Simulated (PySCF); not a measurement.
Gas-phase reaction: 4 CH2CF2 + 4 H2 → C2HF5 + 3 C2H5F

Computed with PySCF (xtb for GFN2) and rigid-rotor harmonic-oscillator thermochemistry at 1 bar. † marks an energy on the PBE0/def2-TZVP geometry and frequencies; other levels use their own. 6-31G* has spherical d functions here. All species are closed-shell singlets. B3LYP is the form with VWN-RPA correlation. The harmonic model lacks anharmonicity and excited electronic states, which grow with temperature; levels with a mode under 35 cm⁻¹ are left out. Internal rotation in C2HF5, C2H5F is treated as a harmonic vibration of one conformer, which makes the entropy rough.

ΔH° and ΔS° at 298 K: B3LYP/6-31G* -514 kJ, -456 J/K; B3LYP/def2-TZVP† -478 kJ, -456 J/K; BLYP/def2-TZVP† -406 kJ, -456 J/K; GFN2-xTB -573 kJ, -454 J/K; HF/6-31G* -608 kJ, -456 J/K.

Task: With the heat capacities included, give log10 K (1 bar) at 1000, 1200, 1800, 2000, 2500 K from B3LYP/6-31G*, B3LYP/def2-TZVP†, BLYP/def2-TZVP†, GFN2-xTB, HF/6-31G*.

Result: 
| T (K) | B3LYP/6-31G* | B3LYP/def2-TZVP† | BLYP/def2-TZVP† | GFN2-xTB | HF/6-31G* |
|---|---|---|---|---|---|
| 1000 | 1.3 | -0.5 | -4.3 | 4.6 | 6.2 |
| 1200 | -3.4 | -4.9 | -8.0 | -0.7 | 0.6 |
| 1800 | -11.2 | -12.1 | -14.2 | -9.3 | -8.6 |
| 2000 | -12.7 | -13.5 | -15.4 | -10.9 | -10.4 |
| 2500 | -15.3 | -15.9 | -17.5 | -13.9 | -13.6 |
